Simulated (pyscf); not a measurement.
Thermochemistry of product channels of H₂N–InH₂ on the singlet surface, in kcal/mol, from ωB97M-D3(BJ)/def2-TZVP energies (ideal gas, 1 atm, RRHO with modes under 100 cm⁻¹ raised to 100, one conformer, R ln 2 for rigid chiral ones). Structures and frequencies: ωB97X-D3(BJ)/def2-SVP in PySCF.

```json
[
 {"products": "NH₃ + InH [singlet]", "ΔE": "+2.9", "ΔH(298 K)": "+4.6", "ΔG(600 K)": "-12.6", "ΔG(1200 K)": "-28.0"},
 {"products": "HN=InH + H₂", "ΔE": "+60.0", "ΔH(298 K)": "+55.9", "ΔG(600 K)": "+39.6", "ΔG(1200 K)": "+23.1"},
 {"products": "H₂N–In [singlet] + H₂", "ΔE": "-3.4", "ΔH(298 K)": "-4.3", "ΔG(600 K)": "-20.6", "ΔG(1200 K)": "-36.7"}
]
```

These are energies of the channels, which say nothing of barriers. Elements past Kr carry the def2 core potentials, without spin-orbit coupling.
